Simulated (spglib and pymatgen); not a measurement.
TcRh structure problem

The cell below is in an arbitrary setting: basis, origin, orientation and order of atoms are not standard.

```yaml
crystal:
  lattice:
    - [-2.72206, 0.00000, -4.33113]
    - [1.36103, 2.35737, 4.33113]
    - [1.36103, 2.35737, 0.00000]
  atoms:
    - { symbol: Rh, position: [0.92670, 0.91225, 0.10242] }
    - { symbol: Tc, position: [0.59337, 0.07891, 0.26909] }
```

### Question
Determine the space group and list the independent atoms.

### Answer
Hexagonal, point group -6m2, Pearson symbol hP2; the primitive cell holds 2 atoms. Sites, in one of the equivalent choices of origin:

Space group P-6m2 (No. 187); a = b = 2.722 Å, c = 4.331 Å, α = β = 90.00°, γ = 120.00°

```csv
atom,site,symmetry,x,y,z
Tc,1e,-6m2,0.6667,0.3333,0.0000
Rh,1b,-6m2,0.0000,0.0000,0.5000
```

Coordinates from mp-1217422 of the Materials Project (computed, not measured). By spglib and pymatgen, symprec 0.01 Å.
